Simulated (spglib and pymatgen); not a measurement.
KCrF3: tetragonal, a = 5.9990 Å, b = 5.9990 Å, c = 8.0480 Å, α = 90.00°, β = 90.00°, γ = 90.00°.

Question: Compute d for (110) and (-1 3 2) and their interplanar angle.

Answer: d(110) = 4.242 Å, d(-1 3 2) = 1.716 Å, angle between normals 66.1°; both lie in the zone [1 -1 2].

Question: Compute d for (-2 2 3) and (213) and their interplanar angle.

Answer: d(-2 2 3) = 1.664 Å, d(213) = 1.897 Å, angle between normals 74.7°; both lie in the zone [1 4 -2].

Question: Give the spacings of the planes (012) and (-2 1 3) and the angle between them.

Answer: d(012) = 3.342 Å, d(-2 1 3) = 1.897 Å, angle between normals 40.2°; both lie in the zone [1 -4 2].

The structure is the DFT-relaxed one (GGA, GGA+U or r2SCAN) of Materials Project entry mp-1180767. By spglib and pymatgen, symprec 0.01 Å.
